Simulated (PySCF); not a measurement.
Gas-phase reaction: 2 HCOOH + 3 CH4 → 4 H2O + C5H8 (cyclic)

Method: PySCF energies plus ideal-gas RRHO corrections (1 bar). The comparison is the NASA 1993 polynomial table, which mixes measured and estimated data. † marks an energy on the PBE0/def2-TZVP geometry and frequencies; other levels use their own. 6-31G* has spherical d functions here. All species are closed-shell singlets. The harmonic model lacks anharmonicity and excited electronic states, which grow with temperature; levels with a mode under 35 cm⁻¹ are left out. Internal rotation in HCOOH is treated as a harmonic vibration of one conformer, which makes the entropy rough. The table's entry may be an old estimate for C5H8 (cyclic) (not checked at source).

log10 K (1 bar standard state):

```
T (K)  table  BLYP/def2-TZVP†  HF/6-31G*  HF/def2-TZVP†
-----  -----  ---------------  ---------  -------------
500     -5.4            -19.4      -25.9          -16.2
600     -4.5            -16.2      -21.6          -13.4
1200    -2.2             -7.9      -10.6           -6.5
1600    -1.8             -5.8       -7.8           -4.8
1800    -1.6             -5.1       -6.9           -4.2
```
Ten kJ in ΔG° is worth 1.04 decades in K at 500 K and 0.29 at 1800 K.
